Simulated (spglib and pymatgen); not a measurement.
```cif
data_Ge12N16
_chemical_formula_sum 'Ge12 N16'
_space_group_name_H-M_alt 'P 1'
_space_group_IT_number 1
_cell_length_a 8.22337
_cell_length_b 8.22337
_cell_length_c 5.94597
_cell_angle_alpha 90.000
_cell_angle_beta 90.000
_cell_angle_gamma 120.000
loop_
_space_group_symop_operation_xyz
  'x, y, z'
loop_
_atom_site_label
_atom_site_type_symbol
_atom_site_fract_x
_atom_site_fract_y
_atom_site_fract_z
_atom_site_occupancy
Ge1 Ge 0.16762 0.25337 0.02372 1
Ge2 Ge 0.74663 0.91425 0.02372 1
Ge3 Ge 0.08575 0.83238 0.02372 1
Ge4 Ge 0.25337 0.16762 0.52372 1
Ge5 Ge 0.91425 0.74663 0.52372 1
Ge6 Ge 0.83238 0.08575 0.52372 1
Ge7 Ge 0.48860 0.57099 0.72691 1
Ge8 Ge 0.42901 0.91761 0.72691 1
Ge9 Ge 0.08239 0.51140 0.72691 1
Ge10 Ge 0.57099 0.48860 0.22691 1
Ge11 Ge 0.91761 0.42901 0.22691 1
Ge12 Ge 0.51140 0.08239 0.22691 1
N1 N 0.68012 0.99682 0.77015 1
N2 N 0.00318 0.68330 0.77015 1
N3 N 0.31670 0.31988 0.77015 1
N4 N 0.99682 0.68012 0.27015 1
N5 N 0.68330 0.00318 0.27015 1
N6 N 0.31988 0.31670 0.27015 1
N7 N 0.61163 0.65644 0.99924 1
N8 N 0.34356 0.95519 0.99924 1
N9 N 0.04481 0.38837 0.99924 1
N10 N 0.65644 0.61163 0.49924 1
N11 N 0.95519 0.34356 0.49924 1
N12 N 0.38837 0.04481 0.49924 1
N13 N 0.00000 0.00000 0.02443 1
N14 N 0.00000 0.00000 0.52443 1
N15 N 0.66667 0.33333 0.16549 1
N16 N 0.33333 0.66667 0.66549 1
```

Task: Determine the space group and list the independent atoms.

Result: Trigonal, point group 3m, Pearson symbol hP28; the primitive cell holds 28 atoms. Sites, in one of the equivalent choices of origin:

Space group P31c (No. 159); a = b = 8.223 Å, c = 5.946 Å, α = β = 90.00°, γ = 120.00°

```csv
atom,site,symmetry,x,y,z
Ge,6c,1,0.1676,0.2534,0.0237
Ge,6c,1,0.5114,0.0824,0.2269
N,6c,1,0.3199,0.3167,0.2702
N,6c,1,0.3884,0.0448,0.4992
N,2a,3..,0.0000,0.0000,0.0244
N,2b,3..,0.6667,0.3333,0.1655
```

Coordinates from mp-672289 of the Materials Project (computed, not measured). (spglib and pymatgen; tolerance 0.01 Å.)
